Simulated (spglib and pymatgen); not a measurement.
Space group Pnma (No. 62); a = 8.2847 Å, b = 3.5497 Å, c = 5.7450 Å, α = β = γ = 90.00°

| atom | site | symmetry | x | y | z |
|---|---|---|---|---|---|
| Pb | 4c | .m. | 0.1661 | 0.2500 | 0.1361 |
| O | 4c | .m. | 0.3916 | 0.2500 | 0.3875 |
| O | 4c | .m. | 0.1387 | 0.7500 | 0.3692 |

In the conventional cell, repeated periodically, the Pb atom at (0.1661, 0.2500, 0.1361) of the first cell is removed; no atom relaxes.

Question: What space group results, and how do the sites split?

Answer: Monoclinic, point group m (order 2, from 8), Pearson symbol mP11. Sites in one of the equivalent settings:

Space group Pm (No. 6); a = 5.7450 Å, b = 3.5497 Å, c = 8.2847 Å, α = β = γ = 90.00°

```json
[
 {"atom": "Pb", "site": "1a", "symmetry": "m", "x": "0.8639", "y": "0.0000", "z": "0.8339"},
 {"atom": "Pb", "site": "1a", "symmetry": "m", "x": "0.6361", "y": "0.0000", "z": "0.3339"},
 {"atom": "Pb", "site": "1b", "symmetry": "m", "x": "0.3639", "y": "0.5000", "z": "0.6661"},
 {"atom": "O", "site": "1b", "symmetry": "m", "x": "0.3875", "y": "0.5000", "z": "0.3916"},
 {"atom": "O", "site": "1a", "symmetry": "m", "x": "0.6125", "y": "0.0000", "z": "0.6084"},
 {"atom": "O", "site": "1a", "symmetry": "m", "x": "0.8875", "y": "0.0000", "z": "0.1084"},
 {"atom": "O", "site": "1b", "symmetry": "m", "x": "0.1125", "y": "0.5000", "z": "0.8916"},
 {"atom": "O", "site": "1a", "symmetry": "m", "x": "0.3692", "y": "0.0000", "z": "0.1387"},
 {"atom": "O", "site": "1b", "symmetry": "m", "x": "0.6308", "y": "0.5000", "z": "0.8613"},
 {"atom": "O", "site": "1b", "symmetry": "m", "x": "0.8692", "y": "0.5000", "z": "0.3613"},
 {"atom": "O", "site": "1a", "symmetry": "m", "x": "0.1308", "y": "0.0000", "z": "0.6387"}
]
```

The structure is the DFT-relaxed one (GGA, GGA+U or r2SCAN) of Materials Project entry mp-1101843. Analysis: spglib and pymatgen, 0.01 Å.
